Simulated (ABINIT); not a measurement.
## Worked example: self-consistent single point of TiMo (P1, 2 atoms in the cell) in ABINIT

Computed with PBEsol, norm-conserving pseudopotentials (PseudoDojo nc-sr-04 PBEsol standard) (plane waves; ABINIT 10.0.3).

Input:

```
# TiMo, PseudoDojo nc-sr-04 PBEsol standard
pp_dirpath "./"
pseudos "Ti.upf, Mo.upf"
acell 2.8479942987 2.8479942987 4.2507200000 Angstrom
rprim
         0.5595411482   -0.8288025721    0.0000000000
         0.5595411482    0.8288025721    0.0000000000
         0.0000000000    0.0000000000    1.0000000000
natom 2
ntypat 2
znucl 22 42
typat 1 2
xred
         0.5002240000    0.4985810000    0.4966590000
         0.9997760000    0.0014190000    0.0033410000
ecut 42
ixc -116133
occopt 7
tsmear 0.136 eV
nband 18
kptopt 1
ngkpt 10 10 6
nshiftk 1
shiftk 0 0 0
nstep 50
toldfe 1.0e-09
prtwf 0
prtden 0
enunit 2
```

Output (repeated stretches shortened):

```
 Symmetries : space group P1 (#  1); Bravais aP (primitive triclinic)

 -outvars: echo values of preprocessed input variables --------
            acell      5.3819292526E+00  5.3819292526E+00  8.0326966676E+00 Bohr
             ecut      4.20000000E+01 Hartree
           enunit           2
              ixc     -116133
         kptrlatt       10    0    0      0   10    0      0    0    6
          kptrlen      4.81961800E+01
            natom           2
            nband          18
            ngfft          32      32      48
             nkpt         304
            nstep          50
             nsym           1
           ntypat           2
           occopt           7
            rprim      5.5954114820E-01 -8.2880257210E-01  0.0000000000E+00
                       5.5954114820E-01  8.2880257210E-01  0.0000000000E+00
                       0.0000000000E+00  0.0000000000E+00  1.0000000000E+00
          spgroup           1
           toldfe      1.00000000E-09 Hartree
           tsmear      4.99790825E-03 Hartree
            typat      1  2
             xred      5.0022400000E-01  4.9858100000E-01  4.9665900000E-01
                       9.9977600000E-01  1.4190000000E-03  3.3410000000E-03
            znucl       22.00000   42.00000

== DATASET  1 ==================================================================

 Real(R)+Recip(G) space primitive vectors, cartesian coordinates (Bohr,Bohr^-1):
 R(1)=  3.0114109 -4.4605568  0.0000000  G(1)=  0.1660351 -0.1120936  0.0000000
 R(2)=  3.0114109  4.4605568  0.0000000  G(2)=  0.1660351  0.1120936  0.0000000
 R(3)=  0.0000000  0.0000000  8.0326967  G(3)=  0.0000000  0.0000000  0.1244912
 Unit cell volume ucvol=  2.1579951E+02 bohr^3
 Angles (23,13,12)=  9.00000000E+01  9.00000000E+01  1.11951858E+02 degrees

 getcut: wavevector=  0.0000  0.0000  0.0000  ngfft=  32  32  48
         ecut(hartree)=     42.000   => boxcut(ratio)=   2.03809

12 -116133 2 -1 1586                          pspcod,pspxc,lmax,lloc,mmax
     nproj     2     2     2

12 -116133 2 -1 1640                          pspcod,pspxc,lmax,lloc,mmax
     nproj     2     2     2

   7.98696282E+02                                ecore*ucvol(ha*bohr**3)

_setup2: Arith. and geom. avg. npw (full set) are    2805.395    2805.384

--- !BeginCycle
solver: {iscf: 7, nstep: 50, nline: 4, wfoptalg: 0, }
tolerances: {toldfe: 1.00E-09, }
...

     iter   Etot(hartree)      deltaE(h)  residm     vres2
 ETOT  1  -129.35661824684    -1.294E+02 2.278E-01 1.217E+03
 ETOT  2  -128.44174933765     9.149E-01 7.937E-02 9.080E+03
 ETOT  3  -129.49222284207    -1.050E+00 6.953E-02 5.820E+02
 ETOT  4  -129.58267199320    -9.045E-02 2.927E-02 2.283E+00
 ETOT  5  -129.58322332721    -5.513E-04 1.491E-02 5.506E-01
 ETOT  6  -129.58334171702    -1.184E-04 1.170E-02 3.325E-02
   [... 3 lines left out ...]
 ETOT 10  -129.58334968798    -3.064E-08 1.958E-03 3.287E-07
 ETOT 11  -129.58334969360    -5.620E-09 3.636E-03 5.119E-07
 ETOT 12  -129.58334969509    -1.485E-09 1.476E-03 7.691E-09
 ETOT 13  -129.58334969546    -3.695E-10 2.122E-03 3.426E-08
 ETOT 14  -129.58334969556    -1.037E-10 1.501E-03 2.956E-09

 At SCF step   14, etot is converged :
  for the second time, diff in etot=  1.037E-10 < toldfe=  1.000E-09

 Cartesian components of stress tensor (hartree/bohr^3)
  sigma(1 1)=  2.18037215E-04  sigma(3 2)= -3.06962326E-07
  sigma(2 2)=  2.52476240E-04  sigma(3 1)= -1.84150557E-07
  sigma(3 3)=  1.83894474E-04  sigma(2 1)=  5.07135988E-08

 ----iterations are completed or convergence reached----

 reduced coordinates (array xred) for    2 atoms
       0.500224000000      0.498581000000      0.496659000000
       0.999776000000      0.001419000000      0.003341000000
 cartesian forces (eV/Angstrom) at end:
    1      0.02290886800092     0.02378202787531     0.14246815216866
    2     -0.02290886800092    -0.02378202787531    -0.14246815216866
 frms,max,avg= 8.4434542E-02 1.4246815E-01  -9.655E-08  6.076E-07  4.433E-07 e/A
 length scales=  5.381929252563  5.381929252563  8.032696667580 bohr
              =  2.847994298700  2.847994298700  4.250720000000 angstroms
 Fermi (or HOMO) energy (hartree) =   0.48951   Average Vxc (hartree)=  -0.47251
 Eigenvalues (hartree) for nkpt= 304  k points:
 kpt#   1, nband= 18, wtk=  0.00167, kpt=  0.0000  0.0000  0.0000 (reduced coord)
  -1.72439   -1.57240   -0.78046   -0.76228   -0.75632   -0.69601   -0.69579   -0.69408
   0.25740    0.35015    0.42619    0.47282    0.48933    0.52941    0.57579    0.57717
   0.58912    0.59753
      occupation numbers for kpt#   1
   2.00000    2.00000    2.00000    2.00000    2.00000    2.00000    2.00000    2.00000
   2.00000    2.00000    2.00000    2.00000    1.03964    0.00000    0.00000    0.00000
   0.00000    0.00000
 prteigrs : prtvol=0 or 1, do not print more k-points.

 Fermi (or HOMO) energy (eV) =  13.32020   Average Vxc (eV)= -12.85768
 Eigenvalues (   eV  ) for nkpt= 304  k points:
 kpt#   1, nband= 18, wtk=  0.00167, kpt=  0.0000  0.0000  0.0000 (reduced coord)
 -46.92307  -42.78720  -21.23751  -20.74257  -20.58058  -18.93949  -18.93328  -18.88698
   7.00425    9.52794   11.59720   12.86597   13.31542   14.40599   15.66794   15.70555
  16.03064   16.25970
 prteigrs : prtvol=0 or 1, do not print more k-points.

--- !EnergyTerms
comment             : Components of total free energy in Hartree
kinetic             :  4.57569640031793E+01
hartree             :  2.08176377180388E+01
xc                  : -1.89054614163582E+01
Ewald energy        : -1.02690140774877E+02
psp_core            :  3.70110333490828E+00
local_psp           : -8.72734336832774E+01
non_local_psp       :  9.01072404090219E+00
internal            : -1.29582606777484E+02
'-kT*entropy'       : -7.42918076537677E-04
total_energy        : -1.29583349695560E+02
total_energy_eV     : -3.52614227043050E+03
band_energy         : -1.12513874545273E+01
...

-Cartesian components of stress tensor (GPa)         [Pressure= -6.4178E+00 GPa]
- sigma(1 1)=  6.41487526E+00  sigma(3 2)= -9.03114191E-03
- sigma(2 2)=  7.42810619E+00  sigma(3 1)= -5.41789554E-03
- sigma(3 3)=  5.41036131E+00  sigma(2 1)=  1.49204534E-03

 Calculation completed.
```

The run converged in 14 iterations.

The starting cell comes from a database of computed structures (which also holds hypothetical and non-ambient phases and stackings), without a prior relaxation at this level. Its atoms were displaced at random from the sites of space group no. 65. Spin polarisation is off. With a pressure of about -6 GPa the cell is away from its equilibrium volume at this level.

Cost on one core of a shared machine: roughly 20 min.
